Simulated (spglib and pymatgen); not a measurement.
## CsTbS2 in R-3m

Space group R-3m, hexagonal axes (No. 166); a = 4.095 Å, b = 4.095 Å, c = 24.258 Å, α = 90.00°, β = 90.00°, γ = 120.00°

| atom | site | symmetry | x | y | z |
|---|---|---|---|---|---|
| Cs | 3a | -3m | 0.0000 | 0.0000 | 0.0000 |
| Tb | 3b | -3m | 0.0000 | 0.0000 | 0.5000 |
| S | 6c | 3m | 0.0000 | 0.0000 | 0.2274 |

Problem. List all atoms of the conventional cell.

Solution. 12 atoms, in fractional coordinates:

```json
[
 {"atom": "Cs", "x": "0.0000", "y": "0.0000", "z": "0.0000"},
 {"atom": "Cs", "x": "0.3333", "y": "0.6667", "z": "0.6667"},
 {"atom": "Cs", "x": "0.6667", "y": "0.3333", "z": "0.3333"},
 {"atom": "Tb", "x": "0.0000", "y": "0.0000", "z": "0.5000"},
 {"atom": "Tb", "x": "0.3333", "y": "0.6667", "z": "0.1667"},
 {"atom": "Tb", "x": "0.6667", "y": "0.3333", "z": "0.8333"},
 {"atom": "S", "x": "0.0000", "y": "0.0000", "z": "0.2274"},
 {"atom": "S", "x": "0.0000", "y": "0.0000", "z": "0.7726"},
 {"atom": "S", "x": "0.3333", "y": "0.6667", "z": "0.4393"},
 {"atom": "S", "x": "0.3333", "y": "0.6667", "z": "0.8941"},
 {"atom": "S", "x": "0.6667", "y": "0.3333", "z": "0.1059"},
 {"atom": "S", "x": "0.6667", "y": "0.3333", "z": "0.5607"}
]
```

Coordinates from mp-9085 of the Materials Project (computed, not measured). (spglib and pymatgen; tolerance 0.01 Å.)
